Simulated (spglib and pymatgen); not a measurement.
**Rb₂CuPdF₆: a form to analyse**

Consider the following.

```yaml
crystal:
  lattice:
    - [0.00000, 4.24824, 4.24824]
    - [4.24824, 0.00000, 4.24824]
    - [4.24824, 4.24824, 0.00000]
  atoms:
    - { symbol: Rb, position: [0.25000, 0.25000, 0.25000] }
    - { symbol: Rb, position: [0.75000, 0.75000, 0.75000] }
    - { symbol: Cu, position: [0.50000, 0.50000, 0.50000] }
    - { symbol: Pd, position: [0.00000, 0.00000, 0.00000] }
    - { symbol: F, position: [0.25605, 0.25605, 0.74395] }
    - { symbol: F, position: [0.74395, 0.74395, 0.25605] }
    - { symbol: F, position: [0.74395, 0.25605, 0.25605] }
    - { symbol: F, position: [0.25605, 0.74395, 0.74395] }
    - { symbol: F, position: [0.25605, 0.74395, 0.25605] }
    - { symbol: F, position: [0.74395, 0.25605, 0.74395] }
```

What is the symmetry of this crystal? Give space group, standard cell and sites.

Cubic, point group m-3m, Pearson symbol cF40; the primitive cell holds 10 atoms. Sites, in one of the equivalent choices of origin:

Space group Fm-3m (No. 225); a = b = c = 8.4965 Å, α = β = γ = 90.00°

```csv
atom,site,symmetry,x,y,z
Rb,8c,-43m,0.2500,0.2500,0.2500
Cu,4b,m-3m,0.5000,0.5000,0.5000
Pd,4a,m-3m,0.0000,0.0000,0.0000
F,24e,4m.m,0.0000,0.0000,0.2561
```

Coordinates from mp-1111483 of the Materials Project (computed, not measured). Worked out with spglib and pymatgen to 0.01 Å.
